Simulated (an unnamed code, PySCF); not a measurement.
Reaction (SMILES): NC1CCCCC1 + 7 [H][H] (H2) -> 6 C (CH4) + N (NH3)
Geometries: B3LYP-D3(BJ)/def2-TZVP minima from the unnamed code, one conformer each, not searched for the lowest.

Quantity: energy of full hydrogenation (0 K, with B3LYP-D3(BJ) harmonic zero-point energies from PySCF), in kcal/mol. Valence correlation only, unless marked. No spin-orbit coupling. No relativistic terms. CBS marks a two-point X^-3 extrapolation of the correlation energy; Hartree-Fock from the larger set. The bracket is a focal-point correction in the basis named.

```tsv
level	program	energy of full hydrogenation (kcal/mol)
PBE-D4/def2-TZVPD	unnamed code + dftd4	[?]
B3LYP/def2-TZVPD	unnamed code	[?]
PBE0-D3(BJ)/def2-TZVP	unnamed code + dftd3	[?]
BHLYP-D4/def2-TZVPD	unnamed code + dftd4	-100.5
LC-wPBE-D3(BJ)/def2-TZVPD	unnamed code + dftd3	-90.2
CCSD/cc-pVDZ	unnamed code	-92.6
RI-MP2/CBS(aug-cc-pVTZ,aug-cc-pVQZ)+[CCSD(T)-MP2]/aug-cc-pVTZ	unnamed code	-90.2
```

Q: Fill in the missing entries.

A: 
- PBE-D4/def2-TZVPD, energy of full hydrogenation (kcal/mol): -87.8
- B3LYP/def2-TZVPD, energy of full hydrogenation (kcal/mol): -106.7
- PBE0-D3(BJ)/def2-TZVP, energy of full hydrogenation (kcal/mol): -91.6
